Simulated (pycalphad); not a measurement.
Effect of Nb content in Ti-Nb

Source of the numbers: pycalphad with the COST 507 light-alloy database (1999); pressure 1 atm. The database dates from 1999; later assessments differ in places, in temperatures and in the compounds included. Phase fractions are per mole of atoms. Kinetics are ignored, which matters at the lower temperatures.

```
alloy               liquidus (°C)  first solid  solidus (°C)          phases at 402 °C
------------------  -------------  -----------  ------------  ------------------------
Ti-0.6578Nb (wt.%)           1668          bcc          1668                  hcp 1.00
Ti-1.311Nb (wt.%)            1669          bcc          1669                  hcp 1.00
Ti-1.961Nb (wt.%)            1669          bcc          1669  hcp 1.00, bcc under 0.01
Ti-2.606Nb (wt.%)            1670          bcc          1670        hcp 0.99, bcc 0.01
Ti-3.885Nb (wt.%)            1671          bcc          1671        hcp 0.99, bcc 0.01
Ti-5.148Nb (wt.%)            1673          bcc          1672        hcp 0.98, bcc 0.02
```
